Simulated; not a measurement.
# A bimetallic surface: Mg on Al(100), three quarters in the top layer, both faces, part 4 of 5

Aim: core-level shifts, shell centres and work function of Mg on Al(100), three quarters in the top layer, both faces.

DFT, PBE, plane-wave PAW, default files, scalar-relativistic.

So far, work function, upper face (eV): step 2 (the clean face) 4.29; step 3 (relaxation) 3.82; step 4 (bands by layer) 3.83.

## (5) Core holes

XPS shifts tell sites apart. Each chosen atom gets a core hole in a self-consistent pass of its own.

The input, input.yaml:

```yaml
crystal:
  lattice:
    - [5.713422792, 0.0, 0.0]
    - [0.0, 5.713422792, 0.0]
    - [0.0, 0.0, 22.08]
  atoms:
    - { symbol: Mg, position: [0.0, 0.0, 0.6902040039] }
    - { symbol: Mg_h, position: [0.5, 0.0, 0.6968947315] }
    - { symbol: Mg_h, position: [0.0, 0.5, 0.6968947315] }
    - { symbol: Al_h, position: [0.5, 0.5, 0.6795991317] }
    - { symbol: Al_h, position: [0.2499184293, 0.2499184293, 0.590704513] }
    - { symbol: Al, position: [0.7500815707, 0.2499184293, 0.590704513] }
    - { symbol: Al, position: [0.2499184293, 0.7500815707, 0.590704513] }
    - { symbol: Al, position: [0.7500815707, 0.7500815707, 0.590704513] }
    - { symbol: Al_h, position: [0.0, 0.0, 0.5] }
    - { symbol: Al, position: [0.5, 0.0, 0.5] }
    - { symbol: Al, position: [0.0, 0.5, 0.5] }
    - { symbol: Al, position: [0.5, 0.5, 0.5] }
    - { symbol: Al, position: [0.2499184293, 0.2499184293, 0.409295487] }
    - { symbol: Al, position: [0.7500815707, 0.2499184293, 0.409295487] }
    - { symbol: Al, position: [0.2499184293, 0.7500815707, 0.409295487] }
    - { symbol: Al, position: [0.7500815707, 0.7500815707, 0.409295487] }
    - { symbol: Mg, position: [0.0, 0.0, 0.3097959961] }
    - { symbol: Mg, position: [0.5, 0.0, 0.3031052685] }
    - { symbol: Mg, position: [0.0, 0.5, 0.3031052685] }
    - { symbol: Al, position: [0.5, 0.5, 0.3204008683] }
kpoints:
  mp_grid: { grid: [8, 8, 1] }
scf:
  occupations: { method: fermi_dirac, width: 0.05 }
  n_extra_bands: 16
hamiltonian:
  xc: pbe
  pseudopotentials: { kind: paw }
output:
  forces: true
  write_potential: true
  volumetric_format: []
  core_levels:
    shells: { Al_h: "2p", Mg_h: "2p" }
    counted_from: fermi_level
    add_spin: always
```

Started as:

```bash
dft run input.yaml --threads 4 --pin off --max-ram 12288MiB --backend cpu --events-out ev --progress --plain --runs-dir out
```

Numbers of over 12 decimals in the logs are rounded to 6 here.

The program printed:

```text
[...]
Crystal: 20 atoms, lattice volume = 720.762 Å³
Basis set: ecut = 420 eV, 14181 PW (Γ), exchange–correlation on 80×80×300 points (8 copies of the dense FFT grid, shifted against one another)
Bands: 67, of which v1, the nominal top of the filled ones, is band 51 counted from 1 (50 counted from 0)
Symmetry: 2 space group operations
[...]
k-points: 21 of 64 (time reversal used)
[...]
SCF iter   1: F=—  HF=-19064.418359 eV  |F-HF|=—  |Δ(HF+E_count)|=         —  Δρ=1.37e-3  dr2=2.27e-1  ethr=1.77e-3  ⟨swp⟩=11.8  Hψ=7801  notcnv=0  defer=12
[...]
SCF iter   6: F=-19064.407036 eV  HF=-19064.407036 eV  |F-HF|=6.04e-10  |Δ(HF+E_count)|=   5.63e-7  Δρ=1.74e-6  dr2=5.10e-8  ethr=9.80e-11  ⟨swp⟩=26.1  Hψ=12558  notcnv=0
SCF 1 converged in 6 iterations: F = -19064.407036 eV  dr2 = 5.10e-8
[...]
── core hole 1/4: 2p of Mg_h 1 ──
── 2p of Mg_h 1: 49.901 eV over the cell without the hole, in 11 iterations ──
── core hole 2/4: 2p of Al_h 3 ──
── 2p of Al_h 3: 72.631 eV over the cell without the hole, in 12 iterations ──
── core hole 3/4: 2p of Al_h 4 ──
── 2p of Al_h 4: 72.804 eV over the cell without the hole, in 12 iterations ──
── core hole 4/4: 2p of Al_h 8 ──
── 2p of Al_h 8: 72.879 eV over the cell without the hole, in 11 iterations ──
SCF converged after 6 iterations
Free energy (F): -19064.407036 eV
[...]
Internal energy: -19064.333898 eV  (E = F + TS)
E sigma→0 (E₀):  -19064.370467 eV
Entropy (-TS):   -0.073138 eV (-3.657 meV/atom)
Fermi energy:    1.773269 eV
[...]
--- Forces (eV/Å), atoms counted from 1 ---
  atom   1  Mg      -0.00000011    -0.00000011    -0.00672808
  atom   2  Mg_h     0.00000014    -0.00000014     0.00235445
  atom   3  Mg_h    -0.00000014     0.00000014     0.00235445
  atom   4  Al_h     0.00000024     0.00000024     0.02648391
  atom   5  Al_h     0.01289537     0.01289537     0.04922681
  atom   6  Al      -0.01289540     0.01289550     0.04922700
  atom   7  Al       0.01289550    -0.01289540     0.04922700
  atom   8  Al      -0.01289552    -0.01289552     0.04922732
  atom   9  Al_h     0.00000019     0.00000019     0.00000043
  atom  10  Al      -0.00000017     0.00000015     0.00000026
  atom  11  Al       0.00000015    -0.00000017     0.00000026
  atom  12  Al      -0.00000014    -0.00000014     0.00000017
  atom  13  Al       0.01289565     0.01289565    -0.04922727
  atom  14  Al      -0.01289567     0.01289559    -0.04922731
  atom  15  Al       0.01289559    -0.01289567    -0.04922731
  atom  16  Al      -0.01289556    -0.01289556    -0.04922738
  atom  17  Mg       0.00000001     0.00000001     0.00672797
  atom  18  Mg      -0.00000004     0.00000005    -0.00235443
  atom  19  Mg       0.00000005    -0.00000004    -0.00235443
  atom  20  Al      -0.00000004    -0.00000004    -0.02648376
  max |Σ_I F_I| component: 8.29e-8 eV/Å
--- Band table (eV; the first three rows and the last of 21) ---
  k-point 0: bands = [... 47 lower, 0.6394, 0.9059, 0.9059, 0.9347, 1.3562, 2.1000, 2.3059, 2.3641, ... 12 higher]
  k-point 1: bands = [... 47 lower, 0.6270, 0.8570, 1.3234, 1.5518, 1.6861, 1.8543, 1.9398, 2.2940, ... 12 higher]
  k-point 2: bands = [... 47 lower, 0.8645, 1.0341, 1.1269, 1.4193, 1.6547, 2.4351, 2.5027, 2.7039, ... 12 higher]
  k-point 20: bands = [... 47 lower, 1.5202, 1.7467, 2.3108, 2.3135, 2.3135, 2.7046, 2.7046, 2.8834, ... 12 higher]
--- Core levels from the Fermi level (as output.core_levels.counted_from types it; a hole's nearest image at 5.7 Å) ---
  the holes have spin, as output.core_levels.add_spin types it
  atom         alike  shell      binding/eV   shift/eV difference/eV images/eV   SCF
  Mg_h 1           2     2p          49.901     +0.000        49.901         –    11
  Al_h 3           1     2p          72.631     +0.000        72.631         –    12
  Al_h 4           1     2p          72.804     +0.173        72.804         –    12
  Al_h 8           1     2p          72.879     +0.248        72.879         –    11
  the dataset of Mg_h with a 2p hole: scattering error 0.005 eV (0.000 eV in the local channel); free atom: scalar-relativistic, large and small components
  the two lines of Mg_h's 2p: 2p1/2 +0.179 eV and 2p3/2 -0.090 eV off its levels, 1 : 2 in strength
  the dataset of Al_h with a 2p hole: scattering error 0.001 eV (0.004 eV in the local channel); free atom: scalar-relativistic, large and small components
  the two lines of Al_h's 2p: 2p1/2 +0.276 eV and 2p3/2 -0.138 eV off its levels, 1 : 2 in strength
```

Elapsed: 2 min, on 4 threads of AMD EPYC 9R45, shared host; peak memory 3 GiB; 8 min of CPU time.

This step gave:

```
symmetry operations : 2
```

Levels are total-energy differences with one electron taken from the core. The electron goes to the Fermi level, so the difference is a binding energy from E_F. The hole's nearest image is 5.7 Å away.

| atom | region | shell | level (eV) | shift (eV) | potential at nucleus, shift (V) | j lines (eV) | doubts |
| --- | --- | --- | --- | --- | --- | --- | --- |
| Mg2 | layer 1 | 2p | 49.90 | - | +0.00 | 50.08 / 49.81 | - |
| Al4 | layer 1 | 2p | 72.63 | -0.25 | -0.21 | 72.91 / 72.49 | - |
| Al5 | layer 2 | 2p | 72.80 | -0.08 | -0.05 | 73.08 / 72.67 | - |
| Al9 | layer 3 | 2p | 72.88 | +0.00 | +0.00 | 73.16 / 72.74 | - |

Levels of p, d and f shells are means over their two j lines, weighted by degeneracy; the splitting comes from the atom's own solve. Shifts count from the last listed atom of each element. A higher potential at the nucleus binds core electrons more tightly, so that column is a rough initial-state shift.

The Al 2p lines of the listed atoms alone (other atoms of the cell aren't counted), as Gaussians 0.3 eV wide, no depth weighting. Intensity against Al 2p level; read off at these points:

Al 2p level (eV), intensity (%) and a bar:
```
    71.90          0 
    72.00          0 
    72.10          0 
    72.20          3 #
    72.30         15 ####
    72.40         39 ############
    72.50         68 #####################
    72.60         92 ############################
    72.68        100 ##############################
    72.70         99 ##############################
    72.80         83 #########################
    72.90         60 ##################
    73.00         51 ###############
    73.10         48 ###############
    73.20         36 ###########
    73.30         16 #####
    73.40          4 #
    73.50          1 
    73.60          0 
    73.70          0
```

## (6) A slab without images along the normal

Cutting the Coulomb interaction along the normal removes the images by another route.

The input, input.yaml:

```yaml
crystal:
  lattice:
    - [5.713422792, 0.0, 0.0]
    - [0.0, 5.713422792, 0.0]
    - [0.0, 0.0, 22.08]
  atoms:
    - { symbol: Mg, position: [0.0, 0.0, 0.6902040039] }
    - { symbol: Mg, position: [0.5, 0.0, 0.6968947315] }
    - { symbol: Mg, position: [0.0, 0.5, 0.6968947315] }
    - { symbol: Al, position: [0.5, 0.5, 0.6795991317] }
    - { symbol: Al, position: [0.2499184293, 0.2499184293, 0.590704513] }
    - { symbol: Al, position: [0.7500815707, 0.2499184293, 0.590704513] }
    - { symbol: Al, position: [0.2499184293, 0.7500815707, 0.590704513] }
    - { symbol: Al, position: [0.7500815707, 0.7500815707, 0.590704513] }
    - { symbol: Al, position: [0.0, 0.0, 0.5] }
    - { symbol: Al, position: [0.5, 0.0, 0.5] }
    - { symbol: Al, position: [0.0, 0.5, 0.5] }
    - { symbol: Al, position: [0.5, 0.5, 0.5] }
    - { symbol: Al, position: [0.2499184293, 0.2499184293, 0.409295487] }
    - { symbol: Al, position: [0.7500815707, 0.2499184293, 0.409295487] }
    - { symbol: Al, position: [0.2499184293, 0.7500815707, 0.409295487] }
    - { symbol: Al, position: [0.7500815707, 0.7500815707, 0.409295487] }
    - { symbol: Mg, position: [0.0, 0.0, 0.3097959961] }
    - { symbol: Mg, position: [0.5, 0.0, 0.3031052685] }
    - { symbol: Mg, position: [0.0, 0.5, 0.3031052685] }
    - { symbol: Al, position: [0.5, 0.5, 0.3204008683] }
  periodic: [true, true, false]
kpoints:
  mp_grid: { grid: [8, 8, 1] }
scf:
  occupations: { method: fermi_dirac, width: 0.05 }
  n_extra_bands: 21
hamiltonian:
  xc: pbe
  pseudopotentials: { kind: paw }
output:
  forces: true
  write_potential: true
  volumetric_format: []
  dos:
    projected:
      site_lists:
        layer_1: [3, 2, 1, 0]
        layer_2: [4, 5, 6, 7]
        layer_3: [8, 9, 10, 11]
        other_layers: [12, 13, 14, 15, 16, 17, 18, 19]
    de: 0.05
    e_range: [-30, 12]
    method: { smearing: { sigma: 0.15, scheme: gaussian } }
```

The program printed:

```text
Warning: crystal.periodic: the lattice vector that does not repeat stood 0.000° off the slab's normal, 22.080 Å along it as the deck builds it. The run solves the slab on a vector along the normal, 41.190 Å long, with every atom where it was (on the deck's vector they left 13.39 Å outside them, and the widest stretch free of ions among them is 2.00 Å). A fractional position that the run reports is one of the run's ce [...]
crystal.periodic: the lattice vector that does not repeat stood 0.000° off the slab's normal, 22.080 Å along it as the deck builds it. The run solves the slab on a vector along the normal, 41.190 Å long, with every atom where it was (on the deck's vector they left 13.39 Å outside them, and the widest stretch free of ions among them is 2.00 Å). A fractional position that the run reports is one of the run's cell, which [...]
[...]
Crystal: 20 atoms, lattice volume = 1344.565 Å³
Basis set: ecut = 420 eV, 26381 PW (Γ), exchange–correlation on 80×80×576 points (8 copies of the dense FFT grid, shifted against one another)
Bands: 72, of which v1, the nominal top of the filled ones, is band 51 counted from 1 (50 counted from 0)
Symmetry: 16 space group operations
[...]
k-points: 15 of 64
[...]
SCF iter   1: F=—  HF=-19064.415433 eV  |F-HF|=—  |Δ(HF+E_count)|=         —  Δρ=9.91e-4  dr2=2.16e-1  ethr=1.77e-3  ⟨swp⟩=12.7  Hψ=6914  notcnv=0  defer=67
[...]
SCF iter   6: F=-19064.407055 eV  HF=-19064.407055 eV  |F-HF|=1.08e-7  |Δ(HF+E_count)|=   1.22e-6  Δρ=1.56e-6  dr2=6.48e-8  ethr=9.80e-11  ⟨swp⟩=43.3  Hψ=13021  notcnv=0
SCF 1 converged in 6 iterations: F = -19064.407055 eV  dr2 = 6.48e-8
[...]
WARN: The input density's exchange-correlation potential varies sharply where the density is thin. Do not read a vacuum level from v_tot or v_xc, or from such a field of the output density. On a cell that repeats whose density bears no net charge and no dipole along the vacuum's axis use v_es (v_loc + v_h of the components); under efield.dipole_correction with no amplitude use v_es + v_field, which holds any external [...]
SCF converged after 6 iterations
Free energy (F): -19064.407055 eV
[...]
Internal energy: -19064.333916 eV  (E = F + TS)
E sigma→0 (E₀):  -19064.370485 eV
Entropy (-TS):   -0.073139 eV (-3.657 meV/atom)
Fermi energy:    -3.826246 eV
[...]
--- Forces (eV/Å), atoms counted from 1 ---
  atom   1  Mg     0.00000000     0.00000000    -0.00672633
  atom   2  Mg     0.00000000     0.00000000     0.00236840
  atom   3  Mg     0.00000000     0.00000000     0.00236840
  atom   4  Al    -0.00000000     0.00000000     0.02651956
  atom   5  Al     0.01288003     0.01288003     0.04924049
  atom   6  Al    -0.01288003     0.01288003     0.04924049
  atom   7  Al     0.01288003    -0.01288003     0.04924049
  atom   8  Al    -0.01288003    -0.01288003     0.04924049
  atom   9  Al     0.00000000    -0.00000000     0.00000000
  atom  10  Al     0.00000000    -0.00000000     0.00000000
  atom  11  Al     0.00000000     0.00000000     0.00000000
  atom  12  Al     0.00000000    -0.00000000     0.00000000
  atom  13  Al     0.01288003     0.01288003    -0.04924049
  atom  14  Al    -0.01288003     0.01288003    -0.04924049
  atom  15  Al     0.01288003    -0.01288003    -0.04924049
  atom  16  Al    -0.01288003    -0.01288003    -0.04924049
  atom  17  Mg     0.00000000     0.00000000     0.00672633
  atom  18  Mg     0.00000000     0.00000000    -0.00236840
  atom  19  Mg     0.00000000     0.00000000    -0.00236840
  atom  20  Al    -0.00000000     0.00000000    -0.02651956
  max |Σ_I F_I| component: 6.94e-18 eV/Å
--- Band table (eV; the first three rows and the last of 15) ---
  k-point 0: bands = [... 47 lower, -4.9601, -4.6937, -4.6937, -4.6648, -4.2433, -3.4995, -3.2934, -3.2354, ... 17 higher]
  k-point 1: bands = [... 47 lower, -4.9725, -4.7426, -4.2761, -4.0477, -3.9134, -3.7452, -3.6598, -3.3055, ... 17 higher]
  k-point 2: bands = [... 47 lower, -4.7350, -4.5654, -4.4726, -4.1803, -3.9448, -3.1645, -3.0968, -2.8956, ... 17 higher]
  k-point 14: bands = [... 47 lower, -4.0793, -3.8529, -3.2888, -3.2861, -3.2861, -2.8949, -2.8949, -2.7161, ... 17 higher]
  the weakly bound empty levels are not read free of the cell's end (no_gap_told)
```

Elapsed: 15 s, on 4 threads; peak memory 3 GiB.

Numbers from this step:

```
free energy         : -19064.4071 eV
Fermi energy        : -3.826 eV
symmetry operations : 16
```

The planar mean, electrostatic potential oscillates, so the rows of the table below give means over windows of 2.15 Å about each position, cut where the curve ends. Its maxima inside the range that stand out by 2 % of the span (Å: eV): 7.9: -1.05, 10.0: -2.17, 12.0: -2.17, 14.2: -0.986. Its minima: 6.7: -11.1, 9.0: -5.95, 11.0: -6.02, 13.0: -5.95, 15.3: -11.1.

From the Fermi level. Table of planar mean, electrostatic potential by z; means over each step:

z (Å), planar mean, electrostatic potential (eV) and a bar from the least value:
```
     1.07        3.8 ##############################
     3.22        3.8 ##############################
     5.37        0.9 ####################
     7.52       -5.2 
     9.67       -4.7 ##
    11.82       -4.7 ##
    13.97       -4.1 ####
    16.12       -2.8 ########
    18.27        3.7 ##############################
    20.42        3.8 ##############################
    22.57        3.8 ##############################
    24.72        3.8 ##############################
    26.87        3.8 ##############################
    29.02        3.8 ##############################
    31.17        3.8 ##############################
    33.32        3.8 ##############################
    35.47        3.8 ##############################
    37.62        3.8 ##############################
    39.77        3.8 ##############################
```

Side by side:

| quantity | this run | base run | difference |
| --- | --- | --- | --- |
| work function, upper face (eV) | 3.8262 | 3.8259 | 3.0e-4 |
| work function, lower face (eV) | 3.8262 | 3.8259 | 3.0e-4 |
| DOS at the Fermi level (states/eV/cell) | 8.5642 | 8.564 | 2.0e-4 |

The work function move by 0.00 eV at most against the base run, so this change doesn't matter for them.

(Continued in part 5 of 5.)

[Logs are printed without paths, hosts, clocks, repeated set-up lines and the standing remarks that a program may print on its own settings, such as how far it seeks lower states.]

[Hosts, paths, dates, database ids (printed as entryN), source tags and the programs' standing remarks are cut or masked in the printed files.]

[Maps of the electrostatic potential energy from the program leave out the sawtooth potential of an applied field or a dipole correction, so their vacuum need not be flat; work functions include it.]
